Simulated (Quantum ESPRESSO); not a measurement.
```yaml
crystal:
  lattice:
    - [0.00000, 4.77180, 4.77180]
    - [4.77180, 0.00000, 4.77180]
    - [4.77180, 4.77180, 0.00000]
  atoms:
    - { symbol: Rb, position: [0.75000, 0.75000, 0.75000] }
    - { symbol: Rb, position: [0.25000, 0.25000, 0.25000] }
    - { symbol: Rb, position: [0.50000, 0.50000, 0.50000] }
    - { symbol: Y, position: [0.00000, 0.00000, 0.00000] }
    - { symbol: F, position: [0.77399, 0.22601, 0.22601] }
    - { symbol: F, position: [0.22601, 0.77399, 0.77399] }
    - { symbol: F, position: [0.22601, 0.77399, 0.22601] }
    - { symbol: F, position: [0.77399, 0.22601, 0.77399] }
    - { symbol: F, position: [0.22601, 0.22601, 0.77399] }
    - { symbol: F, position: [0.77399, 0.77399, 0.22601] }
```
The cell comes from the Materials Project (a computed structure). It is Rb3YF6 in Fm-3m; whether this form has been observed was not checked. Stability against distortions was not tested. The run has no spin polarisation.

With PBE (a modified build of Quantum ESPRESSO; gradients by PAW reconstruction on its ground state; JTH PAW datasets, 22.5 Ha):

```json
[
 {"quantity": "Vzz F (a.u.)", "PBE": "-0.072"}
]
```

Cores are frozen. Against all-electron runs on small test molecules, this scheme's |Vzz| missed by −6 to +4 % (−29 % in KF) on F. Static lattice: thermal averaging is not included.

### Question
What does the LDA, on its own JTH datasets and the same geometry, give?

### Answer
| quantity | LDA | LDA − PBE |
|---|---|---|
| Vzz F (a.u.) | -0.084 | -0.011 |

As single numbers, gradients under 0.02 a.u. lie near what cutoff and mesh leave (some 0.003 a.u. in our sweeps).
